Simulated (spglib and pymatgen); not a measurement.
**Cs2RbScBr6: a form to analyse**

```cif
data_Br24Cs8Rb4Sc4
_chemical_formula_sum 'Cs8 Rb4 Sc4 Br24'
_space_group_name_H-M_alt 'Fm-3m'
_space_group_IT_number 225
_space_group_name_Hall '-F 4 2 3'
_cell_length_a 11.89674
_cell_length_b 11.89674
_cell_length_c 11.89674
_cell_angle_alpha 90.000
_cell_angle_beta 90.000
_cell_angle_gamma 90.000
loop_
_atom_site_label
_atom_site_type_symbol
_atom_site_symmetry_multiplicity
_atom_site_Wyckoff_symbol
_atom_site_fract_x
_atom_site_fract_y
_atom_site_fract_z
_atom_site_occupancy
Cs1 Cs 8 c 0.25000 0.25000 0.25000 1
Rb1 Rb 4 b 0.50000 0.50000 0.50000 1
Sc1 Sc 4 a 0.00000 0.00000 0.00000 1
Br1 Br 24 e 0.00000 0.00000 0.22397 1
```

### Question
Treat the ions as point charges Cs +1, Rb +1, Sc +3, Br -1: what are the Madelung potentials and the lattice sum per formula unit?

### Answer
Ewald energy -69.19 eV per Cs2RbScBr6 (-6676 kJ/mol). Potentials: Cs (8c) -6.48 V, Rb (4b) -8.71 V, Sc (4a) -21.93 V, Br (24e) 8.49 V (zero of potential: the cell average). This is the point-charge term alone, without repulsion, polarisation or covalency.

Structure: Materials Project mp-1112119, relaxed with DFT. By spglib and pymatgen, symprec 0.01 Å.
